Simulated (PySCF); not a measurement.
Ligands exchanged one at a time, Si F-Cl. Isolated molecules, 0 K electronic values unless said otherwise. Strings in code marks are SMILES.

The T1 excitation (TDA) from two functionals at the same geometries (PBE0-D3(BJ)/def2-TZVP), both in PySCF: PBE-D3(BJ)/def2-TZVP and ωB97X-D3(BJ)/def2-TZVP. Excitations are Tamm–Dancoff values on a coarser integration grid. The basis has no diffuse functions, so Rydberg states are missing or too high.

```tsv
species	PBE-D3(BJ)/def2-TZVP (eV)	ωB97X-D3(BJ)/def2-TZVP (eV)
1 of 4 F replaced by Cl	7.98	8.99
2 of 4 F replaced by Cl (`Cl[Si](F)(Cl)F`)	7.25	8.33
3 of 4 F replaced by Cl (`F[Si](Cl)(Cl)Cl`)	6.69	7.90
```

Over these rows, drawn at random from the members with no instability flagged (it was tested for open shells, ions and some series alone), PBE minus ωB97X-D3(BJ): mean -1.10 eV, from -1.21 eV to -1.01 eV.
